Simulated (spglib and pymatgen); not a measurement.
Space group P4/nmm, origin choice 1 (No. 129); a = b = 6.5738 Å, c = 7.6377 Å, α = β = γ = 90.00°

| atom | site | symmetry | x | y | z |
|---|---|---|---|---|---|
| Rb | 2b | -4m2 | 0.5000 | 0.5000 | 0.5000 |
| Mo | 2c | 4mm | 0.5000 | 0.0000 | 0.0907 |
| P | 2a | -4m2 | 0.0000 | 0.0000 | 0.0000 |
| Cl | 2c | 4mm | 0.5000 | 0.0000 | 0.4326 |
| O | 8i | .m. | 0.1869 | 0.0000 | 0.1238 |
| O | 2c | 4mm | 0.0000 | 0.5000 | 0.1322 |

In the conventional cell, repeated periodically, the O atom at (0.1869, 0.0000, 0.1238) of the first cell is removed; no atom relaxes.

**Question.** What space group results, and how do the sites split?

**Answer.** Monoclinic, point group m (order 2, from 16), Pearson symbol mP17. (No energy is implied.) Sites in one of the equivalent settings:

Space group Pm (No. 6); a = 6.574 Å, b = 6.574 Å, c = 7.638 Å, α = 90.00°, β = 90.00°, γ = 90.00°

| atom | site | symmetry | x | y | z |
|---|---|---|---|---|---|
| Rb | 1a | m | 0.0000 | 0.0000 | 0.5000 |
| Rb | 1b | m | 0.5000 | 0.5000 | 0.5000 |
| Mo | 1a | m | 0.5000 | 0.0000 | 0.0907 |
| Mo | 1b | m | 0.0000 | 0.5000 | 0.9093 |
| P | 1b | m | 0.5000 | 0.5000 | 0.0000 |
| P | 1a | m | 0.0000 | 0.0000 | 0.0000 |
| Cl | 1b | m | 0.0000 | 0.5000 | 0.5674 |
| Cl | 1a | m | 0.5000 | 0.0000 | 0.4326 |
| O | 2c | 1 | 0.5000 | 0.3131 | 0.1238 |
| O | 1a | m | 0.8131 | 0.0000 | 0.1238 |
| O | 1b | m | 0.6869 | 0.5000 | 0.8762 |
| O | 2c | 1 | 0.0000 | 0.1869 | 0.8762 |
| O | 1b | m | 0.3131 | 0.5000 | 0.8762 |
| O | 1a | m | 0.5000 | 0.0000 | 0.8679 |
| O | 1b | m | 0.0000 | 0.5000 | 0.1322 |

The structure is the DFT-relaxed one (GGA, GGA+U or r2SCAN) of Materials Project entry mp-555152. Analysis: spglib and pymatgen, 0.01 Å.
